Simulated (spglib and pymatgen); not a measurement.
Simulated powder pattern, Fe Kα, λ = 1.93735 Å (kinematic, ideal powder, no thermal factors, no anomalous dispersion; the 14 strongest lines at most, above 1 %, up to 2θ = 90°):

```
2θ (°)  I/Imax (%)
------  ----------
34.53          9.1
40.89           64
43.25           17
43.78          100
48.67           49
55.45           24
56.04           10
56.48           11
64.99          8.7
71.67           10
72.82          7.8
73.71           11
76.85           26
89.49           19
```

Task: To which candidate does the pattern belong?
A) Y2NiGe6, Amm2 (No. 38), a = 4.0690 Å, b = 4.0250 Å, c = 21.4039 Å, α = β = γ = 90.00°
B) Y4GeS3, R-3m, hexagonal axes (No. 166), a = b = 3.9929 Å, c = 38.8787 Å, α = β = 90.00°, γ = 120.00°
C) YNi5Ge3, Pnma (No. 62), a = 18.9428 Å, b = 3.8278 Å, c = 6.7875 Å, α = β = γ = 90.00°
D) Y2InGe2, P4/mbm (No. 127), a = b = 7.4341 Å, c = 4.1641 Å, α = β = γ = 90.00°

Result: D, Y2InGe2, P4/mbm (No. 127), a = b = 7.4341 Å, c = 4.1641 Å, α = β = γ = 90.00°

Other candidates: Y2NiGe6, DFT-relaxed, Materials Project mp-1205805; YNi5Ge3, DFT-relaxed, Materials Project mp-21806; Y4GeS3, DFT-relaxed, Materials Project mp-1216063.

The structure is the DFT-relaxed one (GGA, GGA+U or r2SCAN) of Materials Project entry mp-1206898. (spglib and pymatgen; tolerance 0.01 Å.)
